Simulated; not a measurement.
# Al(100) / 1 layer Ag(100) / Al(100): resistance against film thickness

Aim: what a thin film of another metal adds to the resistance, first Al(100) / 1 layer Ag(100) / Al(100).

Program: an electronic-structure code. Level of theory: plane-wave DFT, PBEsol, PAW files; ballistic transport by layer matching (Landauer), zero bias; PAW set soft_1. Results are calculated unless marked as measured.

Report form: the programs' logs are mostly left out.

## (1) Set-up

The cell holds 10 atoms: 9 Al and 1 Ag. Cell: a = 2.862 Å, b = 2.862 Å, c = 20.298 Å, α = 90.0°, β = 90.0°, γ = 90.0°. It derives from Al and Ag. Regions: lead, 9 atoms (9 Al); films, 1 atom (1 Ag). The structure is stacked along c, and the current runs across the ab planes.

## (2) With 1 layer

The film is laid into the lead at the lead's in-plane lattice, and the cell closes on the lead's own image. The mesh across the current, 26×26, is finer than the density's, because channels open and close sharply across the zone. Energies from -1 to 1 eV in steps of 0.036 eV cover the slope of the Fermi function at 300 K, so the program can form a conductance.

input.yaml reads:

```yaml
crystal:
  lattice:
    - [2.862347037, 0.0, 0.0]
    - [0.0, 2.862347037, 0.0]
    - [0.0, 0.0, 20.2977382849]
  atoms:
    - { symbol: Al, position: [0.0, 0.0, 0.0498574021] }
    - { symbol: Al, position: [0.5, 0.5, 0.1495722064] }
    - { symbol: Al, position: [0.0, 0.0, 0.2492870107] }
    - { symbol: Al, position: [0.5, 0.5, 0.3490018149] }
    - { symbol: Ag, position: [0.0, 0.0, 0.4501425979] }
    - { symbol: Al, position: [0.5, 0.5, 0.5512833808] }
    - { symbol: Al, position: [0.0, 0.0, 0.6509981851] }
    - { symbol: Al, position: [0.5, 0.5, 0.7507129893] }
    - { symbol: Al, position: [0.0, 0.0, 0.8504277936] }
    - { symbol: Al, position: [0.5, 0.5, 0.9501425979] }
kpoints:
  mp_grid: { grid: [13, 13, 2] }
hamiltonian:
  xc: pbesol
  pseudopotentials: { kind: paw, paw: { folder: soft_1 }, xc_functional: pbe }
scf:
  occupations: { method: fermi_dirac, width: 0.1 }
output:
  transmission: { leads: [[0, 1]], kmesh: [26, 26], e_range: [-1.0, 1.0], de: 0.036 }
  write_potential: true
  write_density: true
  volumetric_format: npy
  elf: true
```

Launch:

```
$ dft run input.yaml --threads 4 --pin off --max-ram 8192MiB --backend cpu --events-out ev --progress --plain --runs-dir out
```

The job ended after 2.6 min (4 threads of Arm Neoverse N1, shared host; peak memory 0.58 GiB).

This step gave:

```
free energy                                                                : -12243.3611 eV
energy at zero smearing                                                    : -12243.3001 eV
Fermi energy                                                               : 8.870 eV
cell area                                                                  : 8.193 Å²
step of the lead's potential                                               : 27.3 meV
ballistic conductance of the lead                                          : 1.53e15 S/m²
estimated errors of the lead's conductance                                 : 0, 5.5, 0 % (band edges, k-mesh, distance from neutral)
lead conductance per cell                                                  : 1.621 G₀
conductance of the junction                                                : 6.93e14 S/m²
junction conductance per cell                                              : 0.7331 G₀
estimated errors of the junction's conductance                             : 0.1, 0, 5.7, 5.9, 0 % (energy step, band edges, k-mesh, leads' steps, distance from neutral)
area resistance that the stack adds (contact term taken off, spin by spin) : 0.7902 fΩ m²
```

Per spin. Table of transmission, zone mean by energy, zero at the Fermi level:

energy (eV), transmission, zone mean and a bar from the least value:
```
   -1.000      0.677 ##
   -0.964      0.679 ##
   -0.892      0.667 #
   -0.856      0.670 ##
   -0.784      0.677 ##
   -0.748      0.677 ##
   -0.676      0.669 ##
   -0.640      0.668 #
   -0.568      0.671 ##
   -0.532      0.666 #
   -0.460      0.653 
   -0.424      0.660 #
   -0.352      0.679 ##
   -0.316      0.665 #
   -0.244      0.671 ##
   -0.208      0.687 ###
   -0.136      0.684 ###
   -0.100      0.715 ######
   -0.028      0.731 #######
    0.008      0.738 ########
    0.080      0.740 ########
    0.116      0.758 ##########
    0.188      0.789 #############
    0.224      0.798 ##############
    0.296      0.814 ###############
    0.332      0.841 ##################
    0.404      0.838 #################
    0.440      0.848 ##################
    0.512      0.866 ####################
    0.548      0.875 #####################
    0.620      0.873 #####################
    0.656      0.882 ######################
    0.728      0.905 ########################
    0.764      0.915 #########################
    0.836      0.948 ############################
    0.872      0.962 #############################
    0.908      0.973 ##############################
    0.944      0.973 ##############################
    0.980      0.957 #############################
```

Per spin. Open channels, zone mean, lead against energy, zero at the Fermi level:

```csv
energy (eV),"open channels, zone mean, lead"
-1.000,1.56
-0.928,1.59
-0.856,1.58
-0.784,1.56
-0.712,1.56
-0.676,1.58
-0.604,1.54
-0.532,1.54
-0.460,1.53
-0.388,1.54
-0.316,1.54
-0.244,1.62
-0.172,1.57
-0.100,1.57
-0.028,1.63
0.008,1.63
0.080,1.60
0.152,1.66
0.224,1.70
0.296,1.74
0.368,1.75
0.440,1.76
0.512,1.76
0.584,1.77
0.656,1.77
0.692,1.73
0.764,1.76
0.836,1.80
0.908,1.85
0.980,1.82
```

Transmission over k1 and k2. At 0.0080 eV from the Fermi level.

Ten even steps from '_' (0.00) to '@' (1.76):
```
__@@@@--%%%%%%%%####****++++++****####%%%%%%%%--@@@@
++@@@@@@::######**++====------====++**######::@@@@@@
%%--@@%%##****++--..__++======++__..--++****##%%@@--
%%%%::##**====____..................____====**##::%%
%%%%##**==::______________________________::==**##%%
%%%%##**==__________..::::::::::..__________==**##%%
%%%%##++__________::::----------::::__________++##%%
%%##**--________::------------------::________--**##
####++....____::----------------------::____....++##
****==__..__..::----------------------::..__..__==**
****==++..__::--------------------------::__..++==**
**++--==..__::--------------------------::__..==--++
**++--==..__::--------------------------::__..==--++
**++--==..__::--------------------------::__..==--++
****==++..__::--------------------------::__..++==**
****==__..__..::----------------------::..__..__==**
####++....____::----------------------::____....++##
%%##**--________::------------------::________--**##
%%%%##++__________::::----------::::__________++##%%
%%%%##**==__________..::::::::::..__________==**##%%
%%%%##**==::______________________________::==**##%%
%%%%::##**====____..................____====**##::%%
%%--@@%%##****++--..__++======++__..--++****##%%@@--
++@@@@@@::######**++====------====++**######::@@@@@@
__@@@@--%%%%%%%%####****++++++****####%%%%%%%%--@@@@
@@__++%%%%%%%%%%%%##**************##%%%%%%%%%%%%++__
```
Columns: k1 (b1) from -0.5 to 0.462; rows upwards: k2 (b2) from -0.5 to 0.462.

Open channels over k1 and k2. At 0.0080 eV from the Fermi level.

Ten even steps from '0' (0.00) to '9' (4.00):
```
09925555555555555555555299
99772555555555555555552779
52777555522222222255557772
55277752222222222222577725
55557722222222222222277555
55555222225555555222225555
55552222555555555552222555
55552225222222222225222555
55522225222222222225222255
55522255222222222225522255
55522255222222222225522255
55522255222222222225522255
55522255222222222225522255
55522255222222222225522255
55522255222222222225522255
55522255222222222225522255
55522225222222222225222255
55552225222222222225222555
55552222555555555552222555
55555222225555555222225555
55557722222222222222277555
55277752222222222222577725
52777555522222222255557772
99772555555555555555552779
09925555555555555555555299
90955555555555555555555590
```
Columns: k1 (b1) from -0.5 to 0.462; rows upwards: k2 (b2) from -0.5 to 0.462.

ELF in the ca plane at fractional y = 0.000, with atoms of Al and Ag within 0.2 Å of it. It is the smooth field of the valence electrons, not physical close to the nuclei.

Ten even steps from '0' (0.07) to '9' (0.81), each cell a mean:
```
62001553224620004532222468642222354000254223
75325764445763247644432245422334467523675444
77777766666777777666653222213466667777776666
67777767776677777777764211124677777777766777
77777766666777777666653211123566667777776666
77556765555775567655542234322345567655776555
63003654334640026533221356532223356200465333
51230553224511403421112479742111244041154222
```
Columns run along c (16.0 Å, from fractional 0.01 to 0.79 of the cell), rows up along a (2.9 Å). Atoms in or near the plane, at fractional coordinates: Al at (0.05, 0.00), Al at (0.25, 0.00), Ag at (0.45, 0.00), Al at (0.65, 0.00).

Valence density in the ca plane at fractional y = 0.000, with atoms of Al and Ag within 0.2 Å of it. It is the smooth field of the valence electrons, not physical close to the nuclei.

Values in e/Å³, 5 rows by 16 columns, each cell a mean:
```
 0  0  0  0  0  0  0  0  3  9  0  0  0  0  0  0
 0  0  0  0  0  0  0  0  0  1  0  0  0  0  0  0
 0  0  0  0  0  0  0  0  0  0  0  0  0  0  0  0
 0  0  0  0  0  0  0  0  1  2  0  0  0  0  0  0
 0  0  0  0  0  0  0  0  4 13  1  0  0  0  0  0
```
Columns run along c (16.0 Å, from fractional 0.01 to 0.79 of the cell), rows up along a (2.9 Å). Atoms in or near the plane, at fractional coordinates: Al at (0.05, 0.00), Al at (0.25, 0.00), Ag at (0.45, 0.00), Al at (0.65, 0.00).

Electrostatic potential energy in the ca plane at fractional y = 0.000, with atoms of Al and Ag within 0.2 Å of it. With pseudopotentials it is smooth inside the atoms' cores, unlike the true potential.

Values in eV, 5 rows by 16 columns, each cell a mean:
```
 -2  -1   8  10  -1  -1   7  11  -7 -14   4  11   0   1   4  11
  4   2   9   9   5   1   9   9   5  -3   9   9   7   0   8   9
  9   8   9   9   9   8   9   8   9   8  10   8   9   7  10   8
  0  -3   9  10   1  -3   9  10   0 -10   8  10   4  -5   7  10
  0   2   8  10  -1   3   6  11  -8 -10   3  11  -1   6   3  11
```
Columns run along c (16.0 Å, from fractional 0.01 to 0.79 of the cell; values clipped at the 3rd and 97th percentile), rows up along a (2.9 Å). Atoms in or near the plane, at fractional coordinates: Al at (0.05, 0.00), Al at (0.25, 0.00), Ag at (0.45, 0.00), Al at (0.65, 0.00).

The lead's potential steps by 27 meV from period to period, which the log calls too much for a lead. The program estimates the junction's conductance to 5.7 % from the k-mesh, 0 % from the leads' distance from neutral and 5.9 % from their steps.

By hand: 1/G − 1/G_lead = 1/0.6933 − 1/1.533 = 0.790 fΩ m² with G in 10¹⁵ S/m².

## (3) With 3 layers, k-mesh 13×13×1, film layers 3

The stack now holds 3 film layers; the k-mesh follows the cell, and the energies span -0.27 to 0.27 eV.

System of this step: Al(100) / 3 layers Ag(100) / Al(100). The cell holds 12 atoms: 9 Al and 3 Ag. Its edges and angles: a = 2.862 Å, b = 2.862 Å, c = 24.461 Å, α = 90.0°, β = 90.0°, γ = 90.0°. It derives from Al and Ag. Regions: lead, 9 atoms (9 Al); films, 3 atoms (3 Ag). The structure is stacked along c, and the current runs across the ab planes.

input.yaml reads:

```yaml
crystal:
  lattice:
    - [2.862347037, 0.0, 0.0]
    - [0.0, 2.862347037, 0.0]
    - [0.0, 0.0, 24.4614848546]
  atoms:
    - { symbol: Al, position: [0.0, 0.0, 0.0413708532] }
    - { symbol: Al, position: [0.5, 0.5, 0.1241125597] }
    - { symbol: Al, position: [0.0, 0.0, 0.2068542662] }
    - { symbol: Al, position: [0.5, 0.5, 0.2895959727] }
    - { symbol: Ag, position: [0.0, 0.0, 0.3735209329] }
    - { symbol: Ag, position: [0.5, 0.5, 0.4586291468] }
    - { symbol: Ag, position: [0.0, 0.0, 0.5437373606] }
    - { symbol: Al, position: [0.5, 0.5, 0.6276623208] }
    - { symbol: Al, position: [0.0, 0.0, 0.7104040273] }
    - { symbol: Al, position: [0.5, 0.5, 0.7931457338] }
    - { symbol: Al, position: [0.0, 0.0, 0.8758874403] }
    - { symbol: Al, position: [0.5, 0.5, 0.9586291468] }
kpoints:
  mp_grid: { grid: [13, 13, 1] }
hamiltonian:
  xc: pbesol
  pseudopotentials: { kind: paw, paw: { folder: soft_1 }, xc_functional: pbe }
scf:
  occupations: { method: fermi_dirac, width: 0.1 }
output:
  transmission:
    leads: [[0, 1]]
    kmesh: [26, 26]
    e_range: [-0.27, 0.27]
    de: 0.036
  write_potential: true
  write_density: true
  volumetric_format: npy
```

Wall time 86 s (4 threads); peak memory 0.64 GiB.

Numbers from this step:

- free energy: -27288.0139 eV
- energy at zero smearing: -27287.9366 eV
- Fermi energy: 10.24 eV
- step of the lead's potential: 26.9 meV
- estimated errors of the lead's conductance: 0, 5.4, 0.2 % (band edges, k-mesh, distance from neutral)
- lead conductance per cell: 1.619 G₀
- conductance of the junction: 4.58e14 S/m²
- junction conductance per cell: 0.4845 G₀
- estimated errors of the junction's conductance: 0.1, 0, 8.2, 8.3, 0.3 % (energy step, band edges, k-mesh, leads' steps, distance from neutral)
- area resistance that the stack adds (contact term taken off, spin by spin): 1.529 fΩ m²

Per spin. The transmission, zone mean by energy, zero at the Fermi level:

| energy (eV) | transmission, zone mean |
| --- | --- |
| -0.270 | 0.450 |
| -0.234 | 0.453 |
| -0.198 | 0.487 |
| -0.162 | 0.478 |
| -0.126 | 0.468 |
| -0.090 | 0.470 |
| -0.054 | 0.473 |
| -0.018 | 0.490 |
| 0.018 | 0.487 |
| 0.054 | 0.483 |
| 0.090 | 0.464 |
| 0.126 | 0.472 |
| 0.162 | 0.490 |
| 0.198 | 0.504 |
| 0.234 | 0.509 |
| 0.270 | 0.510 |

The conductance of the junction is 4.6e14 S/m², 34 % under the 6.9e14 S/m² of the last finished run.

## (4) With 5 layers, k-mesh 13×13×1, film layers 5

The stack now holds 5 film layers; the k-mesh follows the cell, and the energies span -0.27 to 0.27 eV.

System of this step: Al(100) / 5 layers Ag(100) / Al(100). The cell holds 14 atoms: 9 Al and 5 Ag. Cell: a = 2.862 Å, b = 2.862 Å, c = 28.625 Å, α = 90.0°, β = 90.0°, γ = 90.0°. It derives from Al and Ag. Regions: lead, 9 atoms (9 Al); films, 5 atoms (5 Ag). The structure is stacked along c, and the current runs across the ab planes.

input.yaml, the sections that differ from step 3:

```yaml
crystal:
  lattice:
    - [2.862347037, 0.0, 0.0]
    - [0.0, 2.862347037, 0.0]
    - [0.0, 0.0, 28.6252314244]
  atoms:
    - { symbol: Al, position: [0.0, 0.0, 0.035353164] }
    - { symbol: Al, position: [0.5, 0.5, 0.1060594919] }
    - { symbol: Al, position: [0.0, 0.0, 0.1767658198] }
    - { symbol: Al, position: [0.5, 0.5, 0.2474721477] }
    - { symbol: Ag, position: [0.0, 0.0, 0.3191896166] }
    - { symbol: Ag, position: [0.5, 0.5, 0.3919182263] }
    - { symbol: Ag, position: [0.0, 0.0, 0.464646836] }
    - { symbol: Ag, position: [0.5, 0.5, 0.5373754458] }
    - { symbol: Ag, position: [0.0, 0.0, 0.6101040555] }
    - { symbol: Al, position: [0.5, 0.5, 0.6818215243] }
    - { symbol: Al, position: [0.0, 0.0, 0.7525278523] }
    - { symbol: Al, position: [0.5, 0.5, 0.8232341802] }
    - { symbol: Al, position: [0.0, 0.0, 0.8939405081] }
    - { symbol: Al, position: [0.5, 0.5, 0.964646836] }
# kpoints, hamiltonian, scf, output: as in step 3
```

Elapsed: 100 s, on 4 threads; peak memory 0.84 GiB.

Numbers from this step:

```yaml
free_energy: -42332.6317 eV
energy_at_zero_smearing: -42332.5461 eV
fermi_energy: 11.24 eV
step_of_the_lead_s_potential: 28.3 meV
lead_conductance_per_cell: 1.618 G₀
conductance_of_the_junction: 4.06e14 S/m²
junction_conductance_per_cell: 0.4289 G₀
estimated_errors_of_the_junction_s_conductance: 0.3, 0, 8.8, 12.4, 0.2 % (energy step, band edges, k-mesh, leads' steps, distance from neutral)
area_resistance_that_the_stack_adds_contact_term_taken_off_spin_by_spin: 1.812 fΩ m²
```

Per spin. The transmission, zone mean by energy, zero at the Fermi level:

```
energy (eV)  transmission, zone mean
     -0.270                    0.395
     -0.234                    0.399
     -0.198                    0.414
     -0.162                    0.436
     -0.126                    0.444
     -0.090                    0.420
     -0.054                    0.430
     -0.018                    0.432
      0.018                    0.427
      0.054                    0.429
      0.090                    0.420
      0.126                    0.438
      0.162                    0.449
      0.198                    0.455
      0.234                    0.460
      0.270                    0.479
```

The conductance of the junction is 4.1e14 S/m², 11 % under the 4.6e14 S/m² of the last finished run, no more than the error estimates, leads' steps apart, of 8.2 and 8.8 % together. The estimate from the leads' steps, 12 %, is larger still.

## (5) With 7 layers, k-mesh 13×13×1, film layers 7

The stack now holds 7 film layers; the k-mesh follows the cell, and the energies span -0.27 to 0.27 eV.

System of this step: Al(100) / 7 layers Ag(100) / Al(100). The cell holds 16 atoms: 9 Al and 7 Ag. Cell: a = 2.862 Å, b = 2.862 Å, c = 32.789 Å, α = 90.0°, β = 90.0°, γ = 90.0°. It derives from Al and Ag. Regions: lead, 9 atoms (9 Al); films, 7 atoms (7 Ag). The structure is stacked along c, and the current runs across the ab planes.

input.yaml, the sections that differ from step 4:

```yaml
crystal:
  lattice:
    - [2.862347037, 0.0, 0.0]
    - [0.0, 2.862347037, 0.0]
    - [0.0, 0.0, 32.7889779941]
  atoms:
    - { symbol: Al, position: [0.0, 0.0, 0.0308638012] }
    - { symbol: Al, position: [0.5, 0.5, 0.0925914037] }
    - { symbol: Al, position: [0.0, 0.0, 0.1543190062] }
    - { symbol: Al, position: [0.5, 0.5, 0.2160466087] }
    - { symbol: Ag, position: [0.0, 0.0, 0.2786569512] }
    - { symbol: Ag, position: [0.5, 0.5, 0.3421500337] }
    - { symbol: Ag, position: [0.0, 0.0, 0.4056431162] }
    - { symbol: Ag, position: [0.5, 0.5, 0.4691361988] }
    - { symbol: Ag, position: [0.0, 0.0, 0.5326292813] }
    - { symbol: Ag, position: [0.5, 0.5, 0.5961223638] }
    - { symbol: Ag, position: [0.0, 0.0, 0.6596154463] }
    - { symbol: Al, position: [0.5, 0.5, 0.7222257888] }
    - { symbol: Al, position: [0.0, 0.0, 0.7839533913] }
    - { symbol: Al, position: [0.5, 0.5, 0.8456809938] }
    - { symbol: Al, position: [0.0, 0.0, 0.9074085963] }
    - { symbol: Al, position: [0.5, 0.5, 0.9691361988] }
# kpoints, hamiltonian, scf, output: as in step 4
```

Wall time 2 min (4 threads); peak memory 1.1 GiB; 7.6 min of CPU time.

This step gave:

```yaml
free_energy: -57377.2653 eV
energy_at_zero_smearing: -57377.1773 eV
fermi_energy: 11.98 eV
step_of_the_lead_s_potential: 28 meV
estimated_errors_of_the_lead_s_conductance: 0, 5.4, 0.1 % (band edges, k-mesh, distance from neutral)
lead_conductance_per_cell: 1.620 G₀
conductance_of_the_junction: 4.21e14 S/m²
junction_conductance_per_cell: 0.4447 G₀
estimated_errors_of_the_junction_s_conductance: 0.1, 0, 9.3, 14.5, 1 % (energy step, band edges, k-mesh, leads' steps, distance from neutral)
area_resistance_that_the_stack_adds_contact_term_taken_off_spin_by_spin: 1.725 fΩ m²
```

Per spin. The transmission, zone mean by energy, zero at the Fermi level:

```
energy (eV)  transmission, zone mean
     -0.270                    0.412
     -0.234                    0.401
     -0.198                    0.414
     -0.162                    0.416
     -0.126                    0.420
     -0.090                    0.425
     -0.054                    0.426
     -0.018                    0.440
      0.018                    0.450
      0.054                    0.456
      0.090                    0.458
      0.126                    0.456
      0.162                    0.453
      0.198                    0.461
      0.234                    0.487
      0.270                    0.498
```

The conductance of the junction is 4.2e14 S/m², 3.7 % over the 4.1e14 S/m² of the last finished run, within the error estimates, leads' steps apart, of 8.8 and 9.3 %. The estimate from the leads' steps, 14 %, is larger still.

(Continued in part 2 of 2.)

[Logs are printed without paths, hosts, clocks, repeated set-up lines and the standing remarks that a program may print on its own settings, such as how far it seeks lower states.]

[Hosts, paths, dates, database ids (printed as entryN), source tags and the programs' standing remarks are cut or masked in the printed files.]
